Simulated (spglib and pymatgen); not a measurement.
Ca(FeSb3)4 in Im-3

Space group Im-3 (No. 204); a = b = c = 9.1590 Å, α = β = γ = 90.00°

```
atom  site  symmetry       x       y       z
----  ----  --------  ------  ------  ------
Ca      2a      m-3.  0.0000  0.0000  0.0000
Fe      8c      .-3.  0.2500  0.2500  0.2500
Sb     24g       m..  0.0000  0.1606  0.3349
```

Problem. Which tensor components does the point group allow?

Solution. 
| Quantity | Result |
|---|---|
| Point group | m-3 |
| Centre of inversion | yes |
| Chiral (Sohncke) group | no |
| Spontaneous polarisation | forbidden |
| Dielectric tensor | 1 independent; non-zero ε11, ε22, ε33 |
| Piezoelectric tensor | all zero |
| Elastic tensor | 3 independent; non-zero C11, C12, C13, C22, C23, C33, C44, C55, C66 |

(Cartesian frame: a along x, b in the xy plane; Voigt indices.)

Coordinates from mp-13464 of the Materials Project (computed, not measured). Worked out with spglib and pymatgen to 0.01 Å.
